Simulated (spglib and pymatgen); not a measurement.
**CsNb(PO$_{4}$)$_{2}$: a form to analyse**

```yaml
crystal:
  lattice:
    - [4.37066, -2.63068, 0.00000]
    - [4.37066, 2.63068, 0.00000]
    - [-0.52145, 0.00000, 8.75808]
  atoms:
    - { symbol: Cs, position: [0.00000, 0.00000, 0.00000] }
    - { symbol: Nb, position: [0.00000, 0.00000, 0.50000] }
    - { symbol: P, position: [0.35660, 0.35660, 0.69525] }
    - { symbol: P, position: [0.64340, 0.64340, 0.30475] }
    - { symbol: O, position: [0.31352, 0.78292, 0.34822] }
    - { symbol: O, position: [0.68648, 0.21708, 0.65178] }
    - { symbol: O, position: [0.21708, 0.68648, 0.65178] }
    - { symbol: O, position: [0.78292, 0.31352, 0.34822] }
    - { symbol: O, position: [0.78677, 0.78677, 0.41815] }
    - { symbol: O, position: [0.21323, 0.21323, 0.58185] }
    - { symbol: O, position: [0.67981, 0.67981, 0.14329] }
    - { symbol: O, position: [0.32019, 0.32019, 0.85671] }
```

### Question
Give the reciprocal lattice vectors (with 2π) and the volume of the Brillouin zone.

### Answer
rows in 1/Å:
```
 0.7188  -1.1942   0.0428
 0.7188   1.1942   0.0428
 0.0000   0.0000   0.7174
```

Zone volume 1.232 Å⁻³.

### Question
How many irreducible k-points remain of a Γ-centred 6×6×4 mesh, with time reversal?

### Answer
47 of 144.

Coordinates from mp-555286 of the Materials Project (computed, not measured). By spglib and pymatgen, symprec 0.01 Å.
